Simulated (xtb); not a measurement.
A run for xtb: GFN1-xTB on SiGe, 2S+1 = 3, a spin state set in the input, which need not be the lowest, a point of a bond scan (R = 2.389 Å).

```
$ xtb mol.xyz --gfn 1 --sp --chrg 0 --uhf 2
2

Si     0.00000000     0.00000000     0.00000000
Ge     0.00000000     0.00000000     2.38852100
```

Program output:

```
[...]
           -------------------------------------------------
          |                Calculation Setup                |
           -------------------------------------------------



           -------------------------------------------------
          |                 G F N 1 - x T B                 |
           -------------------------------------------------

        Reference                      10.1021/acs.jctc.7b00118
      * Hamiltonian:
        H0-scaling (s, p, d)           1.850000    2.250000    2.000000
        zeta-weighting                 0.000000
      * Dispersion:
        s8                             2.400000
        a1                             0.630000
        a2                             5.000000
        s9                             0.000000
      * Repulsion:
        kExp                           1.500000
        rExp                           1.000000
      * Coulomb:
        alpha                          2.000000
        third order                    atomic
        anisotropic                    false
      * Halogen bond correction:
        rad-scale                      1.300000
        damping                        0.440000


          ...................................................
          :                      SETUP                      :
          :.................................................:
          :  # basis functions                  20          :
          :  # atomic orbitals                  18          :
          :  # shells                            6          :
          :  # electrons                         8          :
          :  # halogen bonds                     0          :
          :  max. iterations                   250          :
          :  Hamiltonian                  GFN1-xTB          :
          :  restarted?                      false          :
          :  GBSA solvation                  false          :
          :  PC potential                    false          :
          :  electronic temp.          300.0000000     K    :
          :  accuracy                    1.0000000          :
          :  -> integral cutoff          0.2500000E+02      :
          :  -> integral neglect         0.1000000E-07      :
          :  -> SCF convergence          0.1000000E-05 Eh   :
          :  -> wf. convergence          0.2000000E-04 e    :
          :  Broyden damping             0.4000000          :
          :  net charge                          0          :
          :  unpaired electrons                  2          :
          ...................................................

 iter      E             dE          RMSdq      gap      omega  full diag
   1     -3.3330320 -0.333303E+01  0.381E+00    1.61       0.0  T
   2     -3.3334966 -0.464575E-03  0.194E+00    1.58       1.0  T
   3     -3.3336006 -0.104030E-03  0.393E-01    1.56       1.0  T
   4     -3.3336021 -0.149215E-05  0.219E-02    1.56       3.2  T
   5     -3.3336022 -0.172577E-06  0.622E-03    1.56      11.4  T
   6     -3.3336023 -0.128178E-07  0.421E-03    1.56      16.8  T
   7     -3.3336023 -0.327302E-08  0.192E-05    1.56    3691.6  T
   8     -3.3336023 -0.137668E-13  0.770E-06    1.56    9178.9  T

   *** convergence criteria satisfied after 8 iterations ***

         #    Occupation            Energy/Eh            Energy/eV
      -------------------------------------------------------------
         1        2.0000           -0.5644726             -15.3601
         2        2.0000           -0.4717799             -12.8378
         3        1.8754           -0.3353095              -9.1242
         4        1.0623           -0.3308814              -9.0037
         5        1.0623           -0.3308814              -9.0037 (HOMO)
         6                         -0.2736121              -7.4454 (LUMO)
         7                         -0.2736121              -7.4454
         8                         -0.1622952              -4.4163
         9                         -0.1462785              -3.9804
        10                         -0.1462785              -3.9804
       ...                                ...                  ...
        18                          0.6399689              17.4144
      -------------------------------------------------------------
                  HL-Gap            0.0572693 Eh            1.5584 eV
             Fermi-level           -0.3178521 Eh           -8.6492 eV

 transition dipole moment (au) for excitation:           4           5
     X       Y       Z
   0.0000   0.0000   0.0000  total (au/Debye):    0.000   0.000
 dE (eV)             :    0.000
 oscillator strength :  0.16304E-45

 SCC (total)                   0 d,  0 h,  0 min,  0.005 sec
 SCC setup                      ...        0 min,  0.000 sec (  2.834%)
 Dispersion                     ...        0 min,  0.000 sec (  0.886%)
 classical contributions        ...        0 min,  0.000 sec (  0.692%)
 integral evaluation            ...        0 min,  0.001 sec ( 21.201%)
 iterations                     ...        0 min,  0.001 sec ( 29.300%)
 molecular gradient             ...        0 min,  0.001 sec ( 17.271%)
 printout                       ...        0 min,  0.001 sec ( 27.454%)

         :::::::::::::::::::::::::::::::::::::::::::::::::::::
         ::                     SUMMARY                     ::
         :::::::::::::::::::::::::::::::::::::::::::::::::::::
         :: total energy              -3.327625820867 Eh    ::
         :: gradient norm              0.052161596413 Eh/a0 ::
         :: HOMO-LUMO gap              1.558377773929 eV    ::
         ::.................................................::
         :: SCC energy                -3.333602262468 Eh    ::
         :: -> electrostatic           0.000935878495 Eh    ::
         :: repulsion energy           0.006511156080 Eh    ::
         :: dispersion energy         -0.000534714479 Eh    ::
         :: halogen bond corr.         0.000000000000 Eh    ::
         :: add. restraining           0.000000000000 Eh    ::
         :: total charge              -0.000000000001 e     ::
         :::::::::::::::::::::::::::::::::::::::::::::::::::::

           -------------------------------------------------
          |                Property Printout                |
           -------------------------------------------------

    * Orbital Energies and Occupations

         #    Occupation            Energy/Eh            Energy/eV
      -------------------------------------------------------------
         1        2.0000           -0.5644726             -15.3601
         2        2.0000           -0.4717799             -12.8378
         3        1.8754           -0.3353095              -9.1242
         4        1.0623           -0.3308814              -9.0037
         5        1.0623           -0.3308814              -9.0037 (HOMO)
         6                         -0.2736121              -7.4454 (LUMO)
         7                         -0.2736121              -7.4454
         8                         -0.1622952              -4.4163
         9                         -0.1462785              -3.9804
        10                         -0.1462785              -3.9804
        11                         -0.0728578              -1.9826
        12                         -0.0728578              -1.9826
        13                         -0.0390069              -1.0614
        14                         -0.0390069              -1.0614
        15                          0.0245191               0.6672
        16                          0.0689998               1.8776
       ...                                ...                  ...
        18                          0.6399689              17.4144
      -------------------------------------------------------------
Note: The following floating-point exceptions are signalling: IEEE_DENORMAL
normal termination of xtb
                  HL-Gap            0.0572693 Eh            1.5584 eV
             Fermi-level           -0.3178521 Eh           -8.6492 eV

  Mulliken/CM5 charges         n(s)   n(p)   n(d)
     1Si    0.15144  0.13077   1.847  1.811  0.191
     2Ge   -0.15144 -0.13077   1.784  2.199  0.168

Wiberg/Mayer (AO) data.
largest (>0.10) Wiberg bond orders for each atom

 ---------------------------------------------------------------------------
     #   Z sym  total        # sym  WBO       # sym  WBO       # sym  WBO
 ---------------------------------------------------------------------------
     1  14 Si   2.198 --     2 Ge   2.198
     2  32 Ge   2.198 --     1 Si   2.198
 ---------------------------------------------------------------------------

Topologies differ in total number of bonds
Writing topology from bond orders to xtbtopo.mol

 dipole moment from electron density (au)
     X       Y       Z
  -0.0000   0.0000  -0.8404  total (Debye):    2.136


           -------------------------------------------------
          | TOTAL ENERGY               -3.327625820867 Eh   |
          | GRADIENT NORM               0.052161596413 Eh/α |
          | HOMO-LUMO GAP               1.558377773929 eV   |
           -------------------------------------------------

------------------------------------------------------------------------
------------------------------------------------------------------------
 total:
 SCF:
```

The run finished.

Cost: roughly 0.06 core-seconds.
